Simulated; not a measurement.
Reaction: C2H4OS (SMILES O=CCS) → C2H3O (SMILES [CH2]C=O, doublet) + HS (SMILES [SH], doublet) (the C-S bond breaks)
Each species at its own B3LYP-D3(BJ)/def2-TZVP minimum, one conformer.

Property: bond dissociation energy (electronic), in kcal/mol. Open shells are spin-unrestricted; no spin-orbit coupling. CBS(X,Y): correlation extrapolated as X^-3, Hartree-Fock from the larger set. A bracket is a step between two methods taken in the basis named. Functionals run without relativity, which enters their misses. Double hybrids freeze cores in their MP2 part. 'core' is core correlation in cc-pwCVTZ (1s frozen past Ne), 'X2C' scalar relativity in cc-pVTZ-DK, both at CCSD(T). The UHF reference of C2H3O ([CH2]C=O, doublet) is spin-contaminated (<S^2> up to 0.18 over the pure value in the sets run).

CCSD(T)/CBS(cc-pV(T+d)Z,cc-pV(Q+d)Z) + [CCSDT(Q) - CCSD(T)]/cc-pV(D+d)Z + core + X2C gives 70.5 kcal/mol.

**Question.** How far off this value is PBE/def2-TZVPD, in which direction, and how far these levels: r2SCAN/def2-TZVPD, B3LYP/def2-TZVPD, PBE0/def2-TZVPD, wB97M-V/def2-TZVPD, B2PLYP/def2-TZVPD, CCSD(T)/CBS(cc-pV(T+d)Z,cc-pV(Q+d)Z) + core + X2C?

**Answer.** PBE gives 68.4 kcal/mol, 2.1 kcal/mol below it. Differences of the others: r2SCAN/def2-TZVPD -6.8; B3LYP/def2-TZVPD -9.0; PBE0/def2-TZVPD -3.9; wB97M-V/def2-TZVPD -0.8; B2PLYP/def2-TZVPD -4.5; CCSD(T)/CBS(cc-pV(T+d)Z,cc-pV(Q+d)Z) + core + X2C 0.3 kcal/mol.
